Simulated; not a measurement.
# Tc of SrAgB in the AlB2 type from its phonons, part 2 of 2

Wanted: λ, ω_log and Tc of SrAgB in the AlB2 type. The cell shown first is a relaxed one, from steps not shown here.

DFT PBE, scalar-relativistic, plane waves, PAW.

So far, coupling constant λ: step 2 (coupling and resistivity: q 3×3×2, k 6×6×6, scattering …) 1.14. Also log mean phonon energy ħω_log (meV): step 2 14.5.

The structure was built from a prototype and need not be the compound's stable phase.

## 3. Resistivity: scattering mesh 18×18×12

The next rung changes the scattering mesh, which samples the Fermi surface.

Input file input.yaml:

```yaml
crystal:
  lattice:
    - [4.0188416438, -2.6053e-06, 0.0]
    - [-2.0094185657, 3.48042026, 0.0]
    - [0.0, 0.0, 4.5102671011]
  atoms:
    - { symbol: Sr, position: [0.0, 0.0, 0.0] }
    - { symbol: B, position: [0.3333333333, 0.6666666667, 0.5] }
    - { symbol: Ag, position: [0.6666666667, 0.3333333333, 0.5] }
kpoints:
  mp_grid: { grid: [6, 6, 6] }
hamiltonian:
  xc: pbe
scf:
  occupations: { method: methfessel_paxton, width: 0.2 }
output:
  eigenvalues: true
phonons:
  method: dfpt
  qmesh: [3, 3, 2]
  temperatures: { t_max: 1000, t_step: 50 }
  qpath:
    path:
      - [[0.0, 0.0, 0.0], [0.5, 0.0, 0.0], [0.33333333, 0.33333333, 0.0], [0.0, 0.0, 0.0], [0.0, 0.0, 0.5], [0.5, 0.0, 0.5], [0.33333333, 0.33333333, 0.5], [0.0, 0.0, 0.5]]
      - [[0.5, 0.0, 0.5], [0.5, 0.0, 0.0]]
      - [[0.33333333, 0.33333333, 0.5], [0.33333333, 0.33333333, 0.0]]
    npoints: 10
  electrical_resistivity:
    mesh: [18, 18, 12]
    temperatures: [20.0, 50.0, 77.0, 100.0, 150.0, 200.0, 300.0, 400.0, 600.0, 800.0]
  superconductivity: { mesh: [18, 18, 12] }
```

Started as:

```bash
$ dft run input.yaml --threads 4 --pin off --max-ram 10240MiB --backend cpu --events-out ev --progress --plain --runs-dir out
```

Numbers of over 12 decimals in the logs are rounded to 6 here.

The program printed:

```text
[...]
Crystal: 3 atoms, lattice volume = 63.086 Å³
Basis set: ecut = 420 eV, 1239 PW (Γ), exchange–correlation on 54×54×64 points (8 copies of the dense FFT grid, shifted against one another)
Bands: 20, of which v1, the nominal top of the filled ones, is band 16 counted from 1 (15 counted from 0)
Symmetry: 12 space group operations
k-points: 28 of 216 (time reversal used)
[...]
SCF iter   1: F=—  HF=-11289.652862 eV  |F-HF|=—  |Δ(HF+E_count)|=         —  Δρ=2.74e-3  dr2=5.90e-3  ethr=1.77e-3  ⟨swp⟩=6.1  Hψ=2984  notcnv=0
[...]
SCF iter  11: F=-11289.653851 eV  HF=-11289.653851 eV  |F-HF|=1.82e-12  |Δ(HF+E_count)|=  5.46e-12  S|Δr|=    0.00e0  Δρ=2.55e-8  dr2=3.29e-13  ethr=1.00e-12  ⟨swp⟩=6.6  Hψ=2684  notcnv=0
SCF 1 converged in 11 iterations: F = -11289.653851 eV  dr2 = 3.29e-13
[...]
SCF iter   9: F=-11289.653851 eV  HF=-11289.653851 eV  |F-HF|=0.00e0  |Δ(HF+E_count)|=  1.82e-12  S|Δr|=    0.00e0  Δρ=1.43e-7  dr2=8.07e-12  ethr=1.00e-12  ⟨swp⟩=2.0  Hψ=805  notcnv=0
SCF 2 converged in 9 iterations: F = -11289.653851 eV  dr2 = 8.07e-12
[...]
NSCF: frozen V_eff on 28 k-points
[...]
SCF iter   1: F=—  HF=-11289.652862 eV  |F-HF|=—  |Δ(HF+E_count)|=         —  Δρ=2.74e-3  dr2=5.90e-3  ethr=1.77e-3  ⟨swp⟩=6.1  Hψ=2984  notcnv=0
[...]
SCF iter  11: F=-11289.653851 eV  HF=-11289.653851 eV  |F-HF|=1.82e-12  |Δ(HF+E_count)|=  5.46e-12  S|Δr|=    0.00e0  Δρ=2.56e-8  dr2=3.34e-13  ethr=1.00e-12  ⟨swp⟩=2.9  Hψ=1258  notcnv=0
SCF 3 converged in 11 iterations: F = -11289.653851 eV  dr2 = 3.34e-13
[...]
SCF converged after 11 iterations
[...]
Free energy (F): -11289.653851 eV
[...]
Internal energy: -11289.659574 eV  (E = F + TS)
E sigma→0 (E₀):  -11289.655281 eV
Entropy (-TS):   0.005723 eV (1.908 meV/atom)
Fermi energy:    10.252888 eV
[...]
--- Band table (eV; the first three rows and the last of 28) ---
  k-point 0: bands = [... 12 lower, 5.2068, 5.2068, 10.0512, 11.5995, 11.8077, 11.8077, 13.5321, 15.2867]
  k-point 1: bands = [... 12 lower, 5.2013, 5.2013, 9.0842, 11.9833, 11.9833, 12.3666, 13.7955, 14.7099]
  k-point 2: bands = [... 12 lower, 5.1866, 5.3665, 7.7400, 12.4463, 12.4463, 13.2417, 14.1890, 14.1890]
  k-point 27: bands = [... 12 lower, 5.0749, 6.7114, 6.9754, 8.8892, 10.0756, 10.9992, 15.8573, 15.9392]
[...]
ASR residual: 3.648e-5 → 0.000e0 eV/Å²; symmetrization residual: 6.457e-7 eV/Å²
  ASR residual per site (eV/Å²): 3.65e-5 7.94e-6 9.79e-6
  Γ frequencies (cm⁻¹): 0.00 0.00 0.00 113.67 113.67 133.65 183.62 315.15 315.15
--- Phonons (arbitrary-q DFPT): 6 irreducible q on the 3×3×2 mesh ---
[...]
interpolated dispersion: 93 rows × 9 modes
[...]
--- Electrical resistivity: potentials and phonons of a 3×3×2 supercell ---
[...]
at the Fermi level of each mesh (of a tensor a third of its trace):
[...]
18×18×12                     1.3139              5.2106    1.1255    1.3461          14.350
          9×9×6                     1.3162              5.2761    1.1450    1.3582          14.764
  resistivity on the deck's mesh, µΩ·cm:
[...]
20.00     2.4873e-1              no     1.8324e-1     1.8324e-1     3.7972e-1       4.1859e-1         2.7867e-1
     50.00      4.4165e0              no      2.7354e0      2.7354e0      7.7786e0        5.5957e0          4.5034e0
     77.00      1.1344e1              no      6.5755e0      6.5755e0      2.0880e1        1.3063e1          1.1310e1
    100.00      1.7860e1              no      1.0172e1      1.0172e1      3.3237e1        1.9921e1          1.7655e1
    150.00      3.2230e1              no      1.8257e1      1.8257e1      6.0175e1        3.5067e1          3.1655e1
    200.00      4.6363e1              no      2.6328e1      2.6328e1      8.6432e1        5.0065e1          4.5452e1
    300.00      7.3863e1              no      4.2170e1      4.2170e1      1.3725e2        7.9459e1          7.2328e1
    400.00      1.0046e2              no      5.7642e1      5.7642e1      1.8610e2        1.0801e2          9.8364e1
    600.00      1.5056e2              no      8.7140e1      8.7140e1      2.7739e2        1.6213e2          1.4761e2
    800.00      1.9664e2              no      1.1419e2      1.1419e2      3.6154e2        2.1255e2          1.9322e2
[...]
vibrations of 18 cells: unjudged by the run; compare a larger repeat
[...]
--- Superconductivity: potentials and phonons of a 3×3×2 supercell ---
           mesh         λ    ħω_log (meV)  μ* declared at (meV)
       18×18×12    1.1255          14.350               19.554
          9×9×6    1.1450          14.764               19.637
  λ by the species' shares of the modes' patterns: Sr 0.2828, B 0.5230, Ag 0.3197
[...]
0.08     14.868        16.313        15.805        15.934        16.869        16.903         16.923
      0.10     13.733        14.937        14.233        14.336        15.324        15.345         15.365
      0.12     12.612        13.615        12.741        12.826        13.855        13.869         13.886
      0.13     12.057        12.972        12.026        12.105        13.150        13.163         13.178
      0.14     11.506        12.342        11.332        11.407        12.464        12.477         12.489
      0.16     10.421        11.117        10.009        10.077        11.152        11.169         11.174
      0.20      8.332         8.807         7.625         7.695         8.770         8.805          8.793
[...]
not converged in the mesh (the transition temperature): between neighbouring meshes, the two finest first, λ moves by 1.73 % and the anisotropic transition temperature over the full bandwidth at μ* = 0.13 by 5.43 %; converged means that the two finest part by at most 2.00 % and 5.00 %
  vibrations of 18 cells: unjudged by the run; compare a larger repeat
[...]
```

The job ended after 9.7 min (4 threads of Arm Neoverse V1, shared host; peak memory 3.9 GiB; 37 min of CPU time).

This step gave:

```
resistivity at 300 K                 : 73.86 μΩ cm, mean of the axes
coupling constant λ                  : 1.125
density of states at the Fermi level : 1.314 states/eV a spin and cell
log mean phonon energy ħω_log        : 14.35 meV
transport coupling constant λ_tr     : 1.456, 1.456, 1.126 (xx, yy, zz)
Drude plasma energy                  : 6.011, 6.011, 3.029 eV (xx, yy, zz)
resistivity times mean free path     : 8.979, 8.979, 16.66 × 10⁻¹⁶ Ω m² (xx, yy, zz)
second-moment phonon energy ħω₂      : 19.55 meV
```

Transition temperatures:

```tsv
μ*	McMillan Tc (K)	Allen–Dynes Tc (K)	isotropic Fermi-surface Tc (K)	isotropic full bandwidth Tc (K)	anisotropic Fermi-surface Tc (K)	anisotropic full bandwidth Tc (K)	anisotropic narrow window Tc (K)
0.08	14.9	16.3	15.8	15.9	16.9	16.9	16.9
0.1	13.7	14.9	14.2	14.3	15.3	15.3	15.4
0.12	12.6	13.6	12.7	12.8	13.9	13.9	13.9
0.13	12.1	13	12	12.1	13.1	13.2	13.2
0.14	11.5	12.3	11.3	11.4	12.5	12.5	12.5
0.16	10.4	11.1	10	10.1	11.2	11.2	11.2
0.2	8.33	8.81	7.62	7.69	8.77	8.81	8.79
```

For the coupling constant λ, step 2 gave 1.14; this run, with scattering mesh 18×18×12, gives 1.12.

## 4. Electron–phonon run: q 3×3×2, k 9×9×6, scattering 12×12×12

The next rung changes the k mesh of the density and its response; the scattering mesh, which samples the Fermi surface.

input.yaml: that of step 3 with these lines changed.

```diff
@@ -10,3 +10,3 @@
 kpoints:
-  mp_grid: { grid: [6, 6, 6] }
+  mp_grid: { grid: [9, 9, 6] }
 hamiltonian:
@@ -28,4 +28,4 @@
   electrical_resistivity:
-    mesh: [18, 18, 12]
+    mesh: [12, 12, 12]
     temperatures: [20.0, 50.0, 77.0, 100.0, 150.0, 200.0, 300.0, 400.0, 600.0, 800.0]
-  superconductivity: { mesh: [18, 18, 12] }
+  superconductivity: { mesh: [12, 12, 12] }
```

The program printed:

```text
[...]
Crystal: 3 atoms, lattice volume = 63.086 Å³
Basis set: ecut = 420 eV, 1239 PW (Γ), exchange–correlation on 54×54×64 points (8 copies of the dense FFT grid, shifted against one another)
Bands: 20, of which v1, the nominal top of the filled ones, is band 16 counted from 1 (15 counted from 0)
Symmetry: 12 space group operations
k-points: 48 of 486 (time reversal used)
[...]
SCF iter   1: F=—  HF=-11289.613886 eV  |F-HF|=—  |Δ(HF+E_count)|=         —  Δρ=3.48e-3  dr2=8.14e-3  ethr=1.77e-3  ⟨swp⟩=6.0  Hψ=5127  notcnv=0
[...]
SCF iter  11: F=-11289.615455 eV  HF=-11289.615455 eV  |F-HF|=0.00e0  |Δ(HF+E_count)|=  1.82e-12  S|Δr|=    0.00e0  Δρ=2.63e-8  dr2=5.37e-13  ethr=1.00e-12  ⟨swp⟩=6.5  Hψ=4541  notcnv=0
SCF 1 converged in 11 iterations: F = -11289.615455 eV  dr2 = 5.37e-13
[...]
SCF iter   8: F=-11289.615455 eV  HF=-11289.615455 eV  |F-HF|=1.82e-12  |Δ(HF+E_count)|=    0.00e0  S|Δr|=    0.00e0  Δρ=1.88e-7  dr2=9.62e-12  ethr=1.00e-12  ⟨swp⟩=2.0  Hψ=1269  notcnv=0
SCF 2 converged in 8 iterations: F = -11289.615455 eV  dr2 = 9.62e-12
[...]
SCF iter   1: F=—  HF=-11289.613886 eV  |F-HF|=—  |Δ(HF+E_count)|=         —  Δρ=3.48e-3  dr2=8.14e-3  ethr=1.77e-3  ⟨swp⟩=6.0  Hψ=5127  notcnv=0
[...]
SCF iter  11: F=-11289.615455 eV  HF=-11289.615455 eV  |F-HF|=3.64e-12  |Δ(HF+E_count)|=  1.82e-12  S|Δr|=    0.00e0  Δρ=2.61e-8  dr2=5.42e-13  ethr=1.00e-12  ⟨swp⟩=3.0  Hψ=2129  notcnv=0
SCF 3 converged in 11 iterations: F = -11289.615455 eV  dr2 = 5.42e-13
[...]
SCF converged after 11 iterations
[...]
Free energy (F): -11289.615455 eV
[...]
Internal energy: -11289.612031 eV  (E = F + TS)
E sigma→0 (E₀):  -11289.614599 eV
Entropy (-TS):   -0.003424 eV (-1.141 meV/atom)
Fermi energy:    10.139472 eV
[...]
--- Band table (eV; the first three rows and the last of 48) ---
  k-point 0: bands = [... 12 lower, 5.2505, 5.2505, 10.0374, 11.5764, 11.8190, 11.8190, 13.5533, 15.2877]
  k-point 1: bands = [... 12 lower, 5.2448, 5.2448, 9.0660, 11.9970, 11.9970, 12.3507, 13.8136, 14.7098]
  k-point 2: bands = [... 12 lower, 5.2294, 5.3865, 7.7178, 12.4707, 12.4707, 13.2280, 14.1800, 14.1800]
  k-point 47: bands = [... 12 lower, 5.1529, 6.7665, 7.0042, 8.9379, 10.0428, 10.9753, 15.8531, 15.9420]
[...]
ASR residual: 6.162e-5 → 0.000e0 eV/Å²; symmetrization residual: 7.373e-7 eV/Å²
  ASR residual per site (eV/Å²): 6.16e-5 1.51e-5 6.20e-6
  Γ frequencies (cm⁻¹): 0.00 0.00 0.00 110.28 110.28 133.40 200.07 305.58 305.58
--- Phonons (arbitrary-q DFPT): 6 irreducible q on the 3×3×2 mesh ---
[...]
interpolated dispersion: 93 rows × 9 modes
[...]
--- Electrical resistivity: potentials and phonons of a 3×3×2 supercell ---
[...]
at the Fermi level of each mesh (of a tensor a third of its trace):
[...]
12×12×12                     1.3604              5.2400    1.0470    1.2103          15.192
          6×6×6                     1.1101              5.1429    0.8184    0.9547          16.471
          3×3×3                     0.9944              3.5346    0.6002    0.7668          15.661
  resistivity on the deck's mesh, µΩ·cm:
[...]
20.00     2.3902e-1              no     1.8643e-1     1.8643e-1     3.4422e-1       3.9167e-1         2.6419e-1
     50.00      3.5401e0              no      2.3327e0      2.3327e0      5.9550e0        4.4852e0          3.5847e0
     77.00      9.3623e0              no      5.6861e0      5.6861e0      1.6715e1        1.0806e1          9.2608e0
    100.00      1.5159e1              no      8.9407e0      8.9407e0      2.7594e1        1.6849e1          1.4839e1
    150.00      2.8243e1              no      1.6363e1      1.6363e1      5.2005e1        3.0388e1          2.7439e1
    200.00      4.1098e1              no      2.3739e1      2.3739e1      7.5818e1        4.3770e1          3.9873e1
    300.00      6.5836e1              no      3.7976e1      3.7976e1      1.2156e2        6.9760e1          6.3891e1
    400.00      8.9643e1              no      5.1658e1      5.1658e1      1.6561e2        9.4915e1          8.7077e1
    600.00      1.3478e2              no      7.7543e1      7.7543e1      2.4926e2        1.4283e2          1.3121e2
    800.00      1.7666e2              no      1.0136e2      1.0136e2      3.2726e2        1.8774e2          1.7236e2
[...]
vibrations of 18 cells: unjudged by the run; compare a larger repeat
[...]
--- Superconductivity: potentials and phonons of a 3×3×2 supercell ---
           mesh         λ    ħω_log (meV)  μ* declared at (meV)
       12×12×12    1.0470          15.192               20.761
          6×6×6    0.8184          16.471               21.318
          3×3×3    0.6002          15.661               21.434
  λ by the species' shares of the modes' patterns: Sr 0.2334, B 0.5417, Ag 0.2719
[...]
0.08     14.345        15.590        15.093        15.116        15.995        15.927         15.946
      0.10     13.149        14.179        13.446        13.467        14.363        14.309         14.322
      0.12     11.973        12.823        11.895        11.914        12.821        12.780         12.787
      0.13     11.393        12.166        11.156        11.175        12.085        12.050         12.055
      0.14     10.819        11.521        10.442        10.461        11.372        11.344         11.346
      0.16      9.693        10.271         9.091         9.108        10.019        10.002          9.998
      0.20      7.549         7.933         6.696         6.713         7.601         7.604          7.590
[...]
vibrations of 18 cells: unjudged by the run; compare a larger repeat
[...]
```

It took 12 min on 4 threads; peak memory 3.7 GiB.

This step gave:

```
zero point energy                                 : 0.08490 eV/cell
highest frequency, solved or plainly interpolated : 338.2 cm⁻¹
Debye temperature (second moment)                 : 330 K
resistivity at 300 K                              : 65.84 μΩ cm, mean of the axes
coupling constant λ                               : 1.047
density of states at the Fermi level              : 1.36 states/eV a spin and cell
log mean phonon energy ħω_log                     : 15.19 meV
transport coupling constant λ_tr                  : 1.295, 1.295, 1.041 (xx, yy, zz)
Drude plasma energy                               : 6.038, 6.038, 3.074 eV (xx, yy, zz)
resistivity times mean free path                  : 8.827, 8.827, 15.74 × 10⁻¹⁶ Ω m² (xx, yy, zz)
second-moment phonon energy ħω₂                   : 20.76 meV
```

Transition temperatures:

```tsv
μ*	McMillan Tc (K)	Allen–Dynes Tc (K)	isotropic Fermi-surface Tc (K)	isotropic full bandwidth Tc (K)	anisotropic Fermi-surface Tc (K)	anisotropic full bandwidth Tc (K)	anisotropic narrow window Tc (K)
0.08	14.3	15.6	15.1	15.1	16	15.9	15.9
0.1	13.1	14.2	13.4	13.5	14.4	14.3	14.3
0.12	12	12.8	11.9	11.9	12.8	12.8	12.8
0.13	11.4	12.2	11.2	11.2	12.1	12.1	12.1
0.14	10.8	11.5	10.4	10.5	11.4	11.3	11.3
0.16	9.69	10.3	9.09	9.11	10	10	10
0.2	7.55	7.93	6.7	6.71	7.6	7.6	7.59
```

The Eliashberg function α²F has structure finer than the step of the table below, so its rows give means over 2 meV, whole bins alone (the curve runs from 0.165 to 42.0 meV). Peaks (meV: height): α²F 12.0: 0.277, 17.0: 1.28, 19.3: 0.938, 36.8: 1.42; α²F tr 12.0: 0.291, 17.0: 1.49, 19.3: 1.12, 36.8: 1.38, 37.4: 1.30, 41.4: 0.467.

Eliashberg function α²F against phonon energy; means over each step:

```tsv
phonon energy (meV)	α²F	α²F tr
2	0.00762	0.00394
4	0.0477	0.0483
6	0.113	0.138
8	0.156	0.192
10	0.143	0.170
12	0.186	0.211
14	0.169	0.194
16	0.508	0.603
18	0.773	0.910
20	0.583	0.674
22	0.255	0.279
24	0.138	0.147
26	0.0374	0.0424
28	1.8e-4	1.9e-4
30	0	0
32	0.0261	0.0339
34	0.0937	0.122
36	0.700	0.767
38	0.477	0.547
40	0.212	0.270
```

The Eliashberg function α²F has structure finer than the step of the table below, so its rows give means over 1 meV, whole bins alone (the curve runs from 0.165 to 42.0 meV). Peaks (meV: height): α²F 12.0: 0.277, 17.0: 1.28, 19.3: 0.938, 36.8: 1.42; Sr 7.7: 0.0827, 10.4: 0.0926, 14.0: 0.186, 17.3: 0.247; B 17.0: 0.922, 19.3: 0.824, 36.8: 1.37; Ag 7.4: 0.110, 10.4: 0.137, 12.0: 0.199, 17.0: 0.147.

The Eliashberg function α²F by phonon energy; means over each step:

```tsv
phonon energy (meV)	α²F	Sr	B	Ag
1	6.0e-4	2.5e-4	2.0e-5	3.3e-4
2	0.00683	0.00288	3.6e-4	0.00359
3	0.0214	0.00874	1.0e-3	0.0117
4	0.0481	0.0192	0.00190	0.0270
5	0.0738	0.0297	0.00253	0.0416
6	0.108	0.0439	0.00326	0.0606
7	0.173	0.0713	0.00451	0.0968
8	0.164	0.0676	0.00407	0.0923
9	0.104	0.0424	0.00299	0.0586
10	0.165	0.0691	0.00337	0.0929
11	0.154	0.0564	0.00248	0.0950
12	0.224	0.0635	0.00657	0.154
13	0.119	0.0629	0.00242	0.0539
14	0.209	0.133	0.00515	0.0704
15	0.183	0.0919	0.0317	0.0591
16	0.441	0.144	0.190	0.107
17	0.984	0.211	0.640	0.133
18	0.693	0.119	0.488	0.0860
19	0.751	0.0548	0.641	0.0545
20	0.564	0.0237	0.507	0.0337
21	0.346	0.00756	0.315	0.0232
22	0.251	0.00368	0.229	0.0176
23	0.188	0.00214	0.173	0.0130
24	0.140	0.00128	0.130	0.00922
25	0.0809	5.0e-4	0.0770	0.00341
26	0.0373	1.1e-4	0.0363	8.4e-4
27	0.00500	1.9e-6	0.00493	1.0e-4
28	0	0	0	0
29	0	0	0	0
30	0	0	0	0
31	8.9e-4	1.9e-5	8.7e-4	0
32	0.0240	3.3e-4	0.0236	5.4e-5
33	0.0608	6.9e-4	0.0599	2.4e-4
34	0.0902	7.9e-4	0.0889	5.2e-4
35	0.161	0.00107	0.159	0.00137
36	0.675	0.00301	0.653	0.0190
37	1.13	0.00470	1.09	0.0362
38	0.377	0.00139	0.365	0.0113
39	0.158	5.1e-4	0.151	0.00626
40	0.200	6.2e-4	0.192	0.00750
41	0.294	6.9e-4	0.283	0.0105
```

Anisotropic full-bandwidth solution, weighted at the Fermi level. Gaps:

```tsv
mu*	T (K)	mean gap (meV)	5 % (meV)	95 % (meV)	mean Z
0.1	3.58	2.33	1.84	3.04	1.99
0.1	7.15	2.23	1.77	2.91	1.99
0.1	10.7	1.81	1.45	2.37	2.01
0.1	12.9	1.23	0.988	1.61	2.03
0.13	3.01	1.92	1.49	2.54	2
0.13	6.03	1.84	1.42	2.43	2
0.13	9.04	1.49	1.16	1.98	2.02
0.13	10.8	1.01	0.796	1.34	2.03
0.16	2.5	1.56	1.18	2.1	2.01
0.16	5	1.49	1.13	2.01	2.01
0.16	7.5	1.21	0.919	1.63	2.02
0.16	9	0.817	0.628	1.1	2.03
```

The dTc/da2F by phonon energy:

```tsv
phonon energy (meV)	dTc/da2F (K/meV)
1	-
2	1.78
3	2.41
4	2.85
5	3.11
6	3.25
7	3.31
8	3.30
9	3.26
10	3.21
11	3.13
12	3.05
13	2.97
14	2.89
15	2.8
16	2.72
17	2.64
18	2.56
19	2.49
20	2.41
21	2.34
22	2.27
23	2.20
24	2.14
25	2.08
26	2.02
27	1.97
28	1.92
29	1.87
30	1.82
31	1.77
32	1.73
33	1.68
34	1.64
35	1.60
36	1.57
37	1.53
38	1.49
39	1.46
40	1.43
41	1.39
42	1.37
```

Table of share of the Fermi-level states by lambda of a state:

```tsv
lambda of a state	share of the Fermi-level states
0.598	0.0083
0.656	0.0015
0.714	0.111
0.771	0.0441
0.829	0
0.887	0.102
0.944	0.0842
1.000	0.174
1.060	0.0638
1.120	0.204
1.170	0.0994
1.230	0.0081
1.290	0.0032
1.350	0.004
1.410	0
1.460	0.0013
1.520	0.0156
1.580	0.0321
1.640	0.0078
1.690	0.0142
1.750	0.0066
1.810	0.0113
1.870	1.0e-4
1.920	0.0034
```

## 5. What came out

| Property | Result |
| --- | --- |
| meshes | q 3×3×2, k 9×9×6, scattering 12×12×12 |
| coupling constant λ | 1.05 |
| log mean phonon energy ħω_log | 15.2 meV |
| Allen–Dynes Tc at μ* = 0.1 | 14.2 K |
| Allen–Dynes Tc at μ* = 0.13 | 12.2 K |
| anisotropic Eliashberg Tc at μ* = 0.1 | 14.3 K |
| anisotropic Eliashberg Tc at μ* = 0.13 | 12.1 K |

In the last run (PBE, q 3×3×2, k 9×9×6, scattering 12×12×12), with λ = 1.0 and ħω_log = 15.2 meV, Tc at μ* = 0.13 is 11 K by McMillan's formula, 12 K by Allen and Dynes's and 12 K by the anisotropic Eliashberg equations. Raising μ* from 0.10 to 0.16 lowers the Allen–Dynes value from 14 to 10 K. The mean gap at a quarter of Tc gives 2Δ/k_B Tc = 3.68, against 3.53 in weak-coupling theory. The gap spreads from 1.5 to 2.5 meV over nine tenths of the Fermi surface. By the run's own test λ is not converged in the fine mesh: it moves by 22 % between the two finest. The run's transport test calls it not converged in the mesh; ρ(300 K) moves by 18 % in the component that moves most. Over the runs, λ takes the values 1.14, 1.12 and 1.05, in the order shown. The structure is a hand-built model. The compound is a prototype filled by a generator; whether it can be made, and whether it orders so, was not tested. μ* is a typed number, phonons are harmonic, and spin fluctuations are left out; at μ* = 0.13 McMillan's formula turns 1 % in λ into about 1.6 % in Tc.

[Logs are printed without paths, hosts, clocks, repeated set-up lines and the standing remarks that a program may print on its own settings, such as how far it seeks lower states.]

[Hosts, paths, dates, database ids (printed as entryN), source tags and the programs' standing remarks are cut or masked in the printed files.]
